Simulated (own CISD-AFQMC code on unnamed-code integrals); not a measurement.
Members of the series CXY, Y = H; each row names its spin state. Isolated molecules, 0 K electronic values unless said otherwise. One relaxed conformer stands for each flexible species; it need not be the lowest. Strings in code marks are SMILES.

Quantity: adiabatic spin-state energy, in eV. The DFT solution of `[CH]Cl` and `[CH2]` is unstable or spin-contaminated; the geometry comes from it. HF references are unrestricted for open shells and restricted for singlets. AFQMC values (own CISD-AFQMC code on the program integrals) carry a statistical error of up to ±0.013 eV (one standard error) and the bias of the phaseless constraint.

A: `[CH]Cl`: multiplicity 3 minus multiplicity 1
B: `[CH2]`: multiplicity 3 minus multiplicity 1
C: `[CH]O`: multiplicity 3 minus multiplicity 1

Question: Put the candidates in order of adiabatic spin-state energy, lowest first, for frozen-core phaseless AFQMC with a CISD trial state/cc-pVTZ // PBE0-D3(BJ)/def2-TZVP (own CISD-AFQMC code on the program integrals).

Answer: B (-0.44 eV), A (0.218 eV), C (0.94 eV)
